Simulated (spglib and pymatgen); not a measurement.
## Ba$_{2}$La(CuO$_{2}$)$_{3}$ in P4/mmm

Space group P4/mmm (No. 123); a = b = 3.954 Å, c = 12.052 Å, α = β = γ = 90.00°

```
atom  site  symmetry       x       y       z
----  ----  --------  ------  ------  ------
Ba      2h       4mm  0.5000  0.5000  0.1912
La      1d     4/mmm  0.5000  0.5000  0.5000
Cu      2g       4mm  0.0000  0.0000  0.3511
Cu      1a     4/mmm  0.0000  0.0000  0.0000
O       2g       4mm  0.0000  0.0000  0.1501
O       4i      2mm.  0.0000  0.5000  0.3683
```

Question: What layers does a cut along (100) meet, and what is the surface unit cell?

Answer: Surface mesh 3.954 Å × 12.052 Å, angle 90.0°, area 47.65 Å². The stacking repeats (up to a lateral shift) every 3.954 Å. Layers (atoms within 0.1 Å grouped), per mesh:

```json
[
 {"layer": "1", "height (Å)": "0.00", "atoms": "Cu3 O4", "gap to next (Å)": "1.98"},
 {"layer": "2", "height (Å)": "1.98", "atoms": "Ba2 La O2", "gap to next (Å)": "1.98"}
]
```

Structure: Materials Project mp-1228413, relaxed with DFT. By spglib and pymatgen, symprec 0.01 Å.
